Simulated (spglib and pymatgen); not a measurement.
Simulated powder pattern, Cu Kα1, λ = 1.54056 Å (kinematic, ideal powder, no thermal factors, no anomalous dispersion; the 14 strongest lines at most, above 1 %, up to 2θ = 90°):

| 2θ (°) | I/Imax (%) |
|---|---|
| 30.94 | 13 |
| 31.19 | 29 |
| 35.70 | 19 |
| 37.93 | 100 |
| 38.54 | 12 |
| 40.75 | 32 |
| 43.31 | 42 |
| 45.60 | 13 |
| 58.08 | 7.9 |
| 62.48 | 17 |
| 62.93 | 12 |
| 64.70 | 12 |
| 67.89 | 15 |
| 82.23 | 11 |

Q: Which structure gives this pattern?
A. BaSi2, P-3m1 (No. 164), a = b = 4.0620 Å, c = 5.4091 Å, α = β = 90.00°, γ = 120.00°
B. Nb3Si, I-4 (No. 82), a = b = 10.3529 Å, c = 5.1662 Å, α = β = γ = 90.00°
C. Nb5Si3, I4/mcm (No. 140), a = b = 6.6012 Å, c = 11.9271 Å, α = β = γ = 90.00°
D. Nb3Si2, P4/mbm (No. 127), a = b = 6.7456 Å, c = 3.5214 Å, α = β = γ = 90.00°

A: C, Nb5Si3, I4/mcm (No. 140), a = b = 6.6012 Å, c = 11.9271 Å, α = β = γ = 90.00°

Other candidates: Nb3Si2, DFT-relaxed, Materials Project mp-1078996; BaSi2, DFT-relaxed, Materials Project mp-7655; Nb3Si, DFT-relaxed, Materials Project mp-1205390.

Coordinates from mp-13686 of the Materials Project (computed, not measured). Worked out with spglib and pymatgen to 0.01 Å.
